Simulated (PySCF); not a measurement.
Gas-phase reaction: SiO + 3 H2O + 2 F + SiO2 = 2 SiF(OH)3

Computed with PySCF and rigid-rotor harmonic-oscillator thermochemistry at 1 bar. † marks an energy on the PBE0/def2-TZVP geometry and frequencies; other levels use their own. CCSD(T) freezes the core. 6-31G* has spherical d functions here. Open shells (unrestricted): F (multiplicity 2, electronic degeneracy 6); the rest are closed-shell singlets. Spin-orbit splitting is ignored; it lowers the true energy and changes the entropy of F. B3LYP is the form with VWN-RPA correlation. No R ln 2 is added for the mirror-image form of SiF(OH)3. SiF(OH)3: computed as isolated molecules; such fragments, hydroxides, amides, oligomers or adducts are transient or little studied in the gas. CCSD(T) isn't extrapolated to the basis-set limit; its ΔH°(298 K) is -1731.4 kJ in def2-SVP and -1849.0 kJ in def2-TZVPP. The harmonic model lacks anharmonicity and excited electronic states, which grow with temperature; levels with a mode under 35 cm⁻¹ are left out. Internal rotation in SiF(OH)3 is treated as a harmonic vibration of one conformer, which makes the entropy rough. Warning, large T1 diagnostic: SiO, SiO2 (CCSD(T)/def2-SVP†, CCSD(T)/def2-TZVPP†).

ΔH° and ΔS° at 298 K: B3LYP/def2-TZVP† -1815 kJ, -675 J/K; CCSD(T)/def2-SVP† -1731 kJ, -675 J/K; CCSD(T)/def2-TZVPP† -1849 kJ, -675 J/K; HF/6-31G* -1691 kJ, -663 J/K; ωB97X-V/def2-TZVP† -1910 kJ, -675 J/K.

**Question.** With the heat capacities included, give log10 K (1 bar) at 800, 1000, 1200, 1400, 2000 K from B3LYP/def2-TZVP†, CCSD(T)/def2-SVP†, CCSD(T)/def2-TZVPP†, HF/6-31G*, ωB97X-V/def2-TZVP†.

**Answer.** 
```tsv
T (K)	B3LYP/def2-TZVP†	CCSD(T)/def2-SVP†	CCSD(T)/def2-TZVPP†	HF/6-31G*	ωB97X-V/def2-TZVP†
800	83.6	78.1	85.8	76.1	89.8
1000	60.2	55.8	61.9	54.3	65.1
1200	44.6	41.0	46.1	39.8	48.8
1400	33.6	30.4	34.8	29.5	37.1
2000	13.9	11.7	14.8	11.2	16.4
```
